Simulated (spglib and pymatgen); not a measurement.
Simulated powder pattern, Cu Kα1, λ = 1.54056 Å (kinematic, ideal powder, no thermal factors, no anomalous dispersion; the 14 strongest lines at most, above 1 %, up to 2θ = 90°):

```
2θ (°)  I/Imax (%)
------  ----------
9.15            24
28.40           80
29.12          100
31.23           15
31.70           56
34.65           16
44.35           24
44.48           53
46.48           15
46.74           33
48.37           43
51.87           19
55.29           30
76.83           24
```

Q: Pick the candidate that matches the pattern.
(A) CsGa7, R-3m, hexagonal axes (No. 166), a = b = 6.6406 Å, c = 28.9639 Å, α = β = 90.00°, γ = 120.00°
(B) GaN, P6₃mc (No. 186), a = b = 3.1889 Å, c = 5.1924 Å, α = β = 90.00°, γ = 120.00°
(C) GaAs, F-43m (No. 216), a = b = c = 5.7502 Å, α = β = γ = 90.00°
(D) GaP, F-43m (No. 216), a = b = c = 5.4516 Å, α = β = γ = 90.00°

A: A, CsGa7, R-3m, hexagonal axes (No. 166), a = b = 6.6406 Å, c = 28.9639 Å, α = β = 90.00°, γ = 120.00°

Other candidates: GaAs, DFT-relaxed, Materials Project mp-2534; GaP, DFT-relaxed, Materials Project mp-2490; GaN, DFT-relaxed, Materials Project mp-804.

The structure is the DFT-relaxed one (GGA, GGA+U or r2SCAN) of Materials Project entry mp-30574. Worked out with spglib and pymatgen to 0.01 Å.
